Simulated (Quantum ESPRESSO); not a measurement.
Field gradients of Cs2RbGaCl6 from a PBE PAW density (pw.x of a modified build of Quantum ESPRESSO, JTH datasets) with the all-electron reconstruction of Petrilli and co-workers, 25 Ha, k-mesh 4×4×4 through Γ:

```yaml
crystal:
  lattice:
    - [0.00000, 5.54384, 5.54384]
    - [5.54384, 0.00000, 5.54384]
    - [5.54384, 5.54384, 0.00000]
  atoms:
    - { symbol: Cs, position: [0.75000, 0.75000, 0.75000] }
    - { symbol: Cs, position: [0.25000, 0.25000, 0.25000] }
    - { symbol: Rb, position: [0.50000, 0.50000, 0.50000] }
    - { symbol: Ga, position: [0.00000, 0.00000, 0.00000] }
    - { symbol: Cl, position: [0.78328, 0.21672, 0.21672] }
    - { symbol: Cl, position: [0.21672, 0.78328, 0.78328] }
    - { symbol: Cl, position: [0.21672, 0.78328, 0.21672] }
    - { symbol: Cl, position: [0.78328, 0.21672, 0.78328] }
    - { symbol: Cl, position: [0.21672, 0.21672, 0.78328] }
    - { symbol: Cl, position: [0.78328, 0.78328, 0.21672] }
```
The cell comes from the Materials Project (a computed structure). It is Cs2RbGaCl6 in Fm-3m; whether this form has been observed was not checked. Stability against distortions was not tested.

Vzz is the sum of three terms, each taken along its main axis: the smooth valence density, the ions (nucleus and frozen core) with the augmentation charges of all other spheres, and the all-electron minus smooth density in the atom's own sphere. The split hangs on the datasets.  Cores are frozen. Against all-electron runs on small test molecules, this scheme's |Vzz| missed by −3 to −9 % on Cl.

```json
[
 {"site": "Cl (atoms 5, 6, 7, 8, 9, 10)", "smooth valence density": "-0.094", "ions and other spheres": "0.193", "own sphere": "…", "Vzz (a.u.)": "…"}
]
```

### Question
Complete the blanks.

### Answer

- Cl (atoms 5, 6, 7, 8, 9, 10), own sphere: 1.245
- Cl (atoms 5, 6, 7, 8, 9, 10), Vzz (a.u.): 1.344
